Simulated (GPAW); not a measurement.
Records of electronic-structure calculations.

## A GW chain in GPAW: GaS (GaSe-type monolayer)

The cell holds 4 atoms: 2 Ga and 2 S. Its edges and angles: a = 3.550 Å, b = 3.550 Å, c = 15.300 Å, α = 90.0°, β = 90.0°, γ = 120.0°. Vacuum lies along c.

```
Ga S
1.0
     3.54969    0.00000    0.00000
    -1.77484    3.07412    0.00000
     0.00000    0.00000   15.30000
Ga S
2 2
Cartesian
  0.0000 2.0494 8.8600
  0.0000 2.0494 6.4400
  1.7748 1.0247 9.9541
  1.7748 1.0247 5.3459
```

- method: DFT, LDA, plane waves, PAW (and 1 further level or step)
- program: GPAW 26.7.0
- settings of one run: cutoff 550 eV, GPAW PAW setups 1.2.1 data release, 9×9×1 k-mesh
- cost: 5 runs, 3.8 min in all on 8 MPI ranks of Arm Neoverse V1, shared host (the runs of this entry)
- notes: Values taken over the cell’s volume include its vacuum. The start is a generated structure, not a measured one. Limits: no spin-orbit coupling. Bands and cutoff are finite, so the gap is not at the basis limit. The miss can reach some tenths of an eV and take either sign; the mesh is an error of its own.
- LDA gap: 2.48 eV, indirect
- G0W0 gap on the mesh: 3.96 eV
- GW settings: 9×9×1 mesh, 126 bands, screening to 48 eV, full frequency, Hilbert transform
- known limits: not at the basis limit; no spin-orbit coupling

G0W0 moves the gap on the mesh from 2.49 eV to 3.96 eV (+1.47 eV), with Z of 0.77 and 0.79 at the edges. Only 3 of the mesh's irreducible points were corrected, so a valley elsewhere could overtake.

[Paths, hosts, dates, memory and timing lines, banners, echoed tables and standing remarks are left out of the program output.]

[Logs are printed without paths, hosts, clocks, repeated set-up lines and the standing remarks that a program may print on its own settings, such as how far it seeks lower states.]

[Runs of the session that timed out or met a known fault of the program may be left out.]

[Hosts, paths, dates, database ids (printed as entryN), source tags and the programs' standing remarks are cut or masked in the printed files.]
